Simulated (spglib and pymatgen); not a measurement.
The cell below is in an arbitrary setting: basis, origin, orientation and order of atoms are not standard.

```xyz
9
Lattice="0.0000 4.0548 -18.7886 2.0274 2.0274 -9.3943 2.0274 -6.0822 9.3943" Properties=species:S:1:pos:R:3 pbc="T T T"
Fe     0.7805     1.5068   -13.6944
Fe     2.8079    -0.5206   -13.6944
O      0.7805     1.5068    -8.9973
O      2.8079    -0.5206    -8.9973
O      2.8079    -2.5480    -4.3001
Se     2.8079     1.5068   -15.5842
Se     0.7805    -0.5206    -2.4104
Sm     0.7805     3.5342   -17.2584
Sm     2.8079    -2.5480    -0.7361
```

Question: What is the symmetry of this crystal? Give space group, standard cell and sites.

Answer: Tetragonal, point group 4/mmm, Pearson symbol tI18; the primitive cell holds 9 atoms. Sites, in one of the equivalent choices of origin:

Space group I4/mmm (No. 139); a = b = 4.055 Å, c = 18.789 Å, α = β = γ = 90.00°

```
atom  site  symmetry       x       y       z
----  ----  --------  ------  ------  ------
Sm      4e       4mm  0.0000  0.0000  0.3103
Fe      4c      mmm.  0.0000  0.5000  0.0000
Se      4e       4mm  0.0000  0.0000  0.1006
O       4d      -4m2  0.0000  0.5000  0.2500
O       2b     4/mmm  0.0000  0.0000  0.5000
```

Coordinates from mp-1079176 of the Materials Project (computed, not measured). Worked out with spglib and pymatgen to 0.01 Å.
